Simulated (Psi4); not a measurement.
C2HO2 (SMILES O=[C]C=O), doublet, at a GFN2-xTB geometry. Base run: TPSS/6-31G (Psi4).

Here is a job for Psi4.
```
memory 2 GB

molecule mol {
0 2
C     0.300152    0.576543   -0.003210
C    -0.046163   -0.740994    0.010741
O     0.816619    1.615152   -0.009464
O    -1.123076   -1.330311   -0.000981
H     0.927721   -1.292015    0.038371
}

set {
  basis 6-31g
  reference uks
}

energy('tpss')
print_variables()
```

The base run was repeated with changes; each row names its change, and settings that it needs were set with it.

```json
[
 {"change": "base", "ΔE vs base (eV)": "0.00", "point group used": "c1", "SCF cycles": "11"},
 {"change": "molecule keys = symmetry c1, no_reorient, no_com", "ΔE vs base (eV)": "0.00", "point group used": "c1", "SCF cycles": "11"},
 {"change": "molecule keys = no_reorient", "ΔE vs base (eV)": "0.00", "point group used": "c1", "SCF cycles": "11"},
 {"change": "jitter_ang = 0.002", "ΔE vs base (eV)": "0.01", "point group used": "c1", "SCF cycles": "11"},
 {"change": "molecule keys = symmetry c1", "ΔE vs base (eV)": "0.00", "point group used": "c1", "SCF cycles": "11"}
]
```

Open shells are given as the SCF converged; they aren't shown to be the lowest states, and a large step between rows can be another state.
